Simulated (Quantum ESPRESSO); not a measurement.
## Electric field gradients in K₂LiScCl₆ (changed cell)

```
CELL_PARAMETERS angstrom
      0.00000     5.06300     5.06300
      5.06300     0.00000     5.06300
      5.06300     5.06300     0.00000
ATOMIC_POSITIONS crystal
  K  0.75000 0.75000 0.75000
  K  0.25000 0.25000 0.25000
  Li 0.50000 0.50000 0.50000
  Sc 0.00000 0.00000 0.00000
  Cl 0.74978 0.25022 0.25022
  Cl 0.25022 0.74978 0.74978
  Cl 0.25022 0.74978 0.25022
  Cl 0.74978 0.25022 0.74978
  Cl 0.25022 0.25022 0.74978
  Cl 0.74978 0.74978 0.25022
```
The cell was made here from a computed Materials Project entry: Cl5 and its equivalents moved by 0.04 Å along (1.00, 0.00, 0.00), space group kept. The parent is K2LiScCl6 in Fm-3m; whether this form has been observed was not checked. Stability against distortions was not tested. The run has no spin polarisation.

Principal values are ordered |Vxx| ≤ |Vyy| ≤ |Vzz|, η = (Vxx − Vyy)/Vzz, and C_Q = eQVzz/h is given by its size. Cores are frozen. Against all-electron runs on small test molecules, this scheme's |Vzz| missed by −3 to −9 % on Cl. The structure is static (0 K, no zero-point motion).

Quadrupole moments taken as inputs (sizes, barn, from the tables of PySCF and pymatgen): ³⁹K 0.0585, ⁷Li 0.0401, ⁴⁵Sc 0.22, ³⁵Cl 0.0817.

Task: What do the calculations give at each independent site (field gradients by a PBE PAW density (pw.x of a modified build of Quantum ESPRESSO, JTH datasets) with the all-electron reconstruction of Petrilli and co-workers, 25 Ha, k-mesh 4×4×4 through Γ)?

Result: 
```csv
site,site symmetry,Vzz (10²¹ V/m²),η_Q,∣C_Q∣ (MHz)
"K (atoms 1, 2)",-43m,0,–,0 (³⁹K)
Li (atom 3),m-3m,0,–,0 (⁷Li)
Sc (atom 4),m-3m,0,–,0 (⁴⁵Sc)
"Cl (atoms 5, 6, 7, 8, 9, 10)",4mm,6.43,0.00,12.7 (³⁵Cl)
```
